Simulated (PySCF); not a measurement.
Gas-phase reaction: (CH3)2SiH2 + C3H8 ⇌ (CH3)3SiH + 2 CH3

Computed with PySCF (xtb for GFN2) and rigid-rotor harmonic-oscillator thermochemistry at 1 bar. † marks an energy on the PBE0/def2-TZVP geometry and frequencies; other levels use their own. MP2 and CCSD(T) freeze the core. 6-31G* has spherical d functions here. Open shells (unrestricted): CH3 (multiplicity 2); the rest are closed-shell singlets. GFN2 has no spin-polarisation term. B3LYP is the form with VWN-RPA correlation. MP2 isn't extrapolated to the basis-set limit. CCSD(T) isn't extrapolated to the basis-set limit.

```csv
level,"ΔH°(298 K), kJ"
B3LYP/6-31G*,___
CCSD(T)/def2-SVP†,345
GFN2-xTB,___
M06-2X/def2-TZVP†,339
MP2/def2-TZVPP†,343
r2SCAN/def2-TZVP†,300
LDA/def2-TZVP†,___
```

Question: Complete the blanks.

Answer: 
- B3LYP/6-31G*, ΔH°(298 K), kJ: 341
- GFN2-xTB, ΔH°(298 K), kJ: 547
- LDA/def2-TZVP†, ΔH°(298 K), kJ: 417
